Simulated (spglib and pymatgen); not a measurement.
Zr4Co4Ge7: one structure

```cif
data_Co16Ge28Zr16
_chemical_formula_sum 'Zr16 Co16 Ge28'
_space_group_name_H-M_alt 'I4/mmm'
_space_group_IT_number 139
_space_group_name_Hall '-I 4 2'
_cell_length_a 13.17400
_cell_length_b 13.17400
_cell_length_c 5.20474
_cell_angle_alpha 90.000
_cell_angle_beta 90.000
_cell_angle_gamma 90.000
loop_
_atom_site_label
_atom_site_type_symbol
_atom_site_symmetry_multiplicity
_atom_site_Wyckoff_symbol
_atom_site_fract_x
_atom_site_fract_y
_atom_site_fract_z
_atom_site_occupancy
Zr1 Zr 8 h 0.13903 0.13903 0.00000 1
Zr2 Zr 8 j 0.00000 0.19642 0.50000 1
Co1 Co 16 k 0.14806 0.35194 0.25000 1
Ge1 Ge 8 h 0.29173 0.29173 0.00000 1
Ge2 Ge 8 i 0.00000 0.29376 0.00000 1
Ge3 Ge 8 j 0.09381 0.50000 0.00000 1
Ge4 Ge 4 e 0.00000 0.00000 0.24937 1
```

Task: List the strongest reflections for neutron radiation (λ = 1.5401 Å).

Result: Simulated powder pattern, neutron, λ = 1.5401 Å (kinematic, ideal powder, no thermal factors, coherent scattering alone; the 30 strongest lines at most, above 1 %, up to 2θ = 90°):

| 2θ (°) | d (Å) | I/Imax (%) | hkl |
|---|---|---|---|
| 28.72 | 3.105 | 7.6 | (330) |
| 34.42 | 2.602 | 21 | (002) |
| 38.24 | 2.351 | 100 | (501)+(431) |
| 38.62 | 2.329 | 9.1 | (440) |
| 40.84 | 2.207 | 31 | (312) |
| 41.06 | 2.196 | 16 | (600) |
| 45.42 | 1.995 | 7.3 | (332) |
| 46.51 | 1.950 | 17 | (422) |
| 47.46 | 1.913 | 9.1 | (541) |
| 48.83 | 1.863 | 11 | (550)+(710) |
| 51.58 | 1.770 | 11 | (701) |
| 52.87 | 1.730 | 6.9 | (730) |
| 56.53 | 1.626 | 8.4 | (622) |
| 57.36 | 1.605 | 8.2 | (651) |
| 64.21 | 1.449 | 42 | (503)+(433) |
| 67.95 | 1.378 | 6.6 | (761)+(921) |
| 68.89 | 1.361 | 7.5 | (822) |
| 70.71 | 1.331 | 6.4 | (770) |
| 71.54 | 1.317 | 7.9 | (10 0 0)+(860) |
| 72.57 | 1.301 | 16 | (004) |
| 73.85 | 1.282 | 13 | (842) |
| 74.27 | 1.276 | 6.4 | (703) |
| 74.66 | 1.270 | 7.5 | (912) |
| 77.80 | 1.226 | 6.9 | (10 3 1) |
| 78.03 | 1.223 | 20 | (10 4 0) |
| 81.07 | 1.185 | 12 | (772) |
| 81.86 | 1.175 | 21 | (10 0 2)+(862) |
| 84.14 | 1.149 | 19 | (10 5 1)+(11 2 1) |
| 86.93 | 1.119 | 10 | (604) |
| 88.85 | 1.100 | 9.0 | (11 4 1) |

The structure is the DFT-relaxed one (GGA, GGA+U or r2SCAN) of Materials Project entry mp-22233. Analysis: spglib and pymatgen, 0.01 Å.
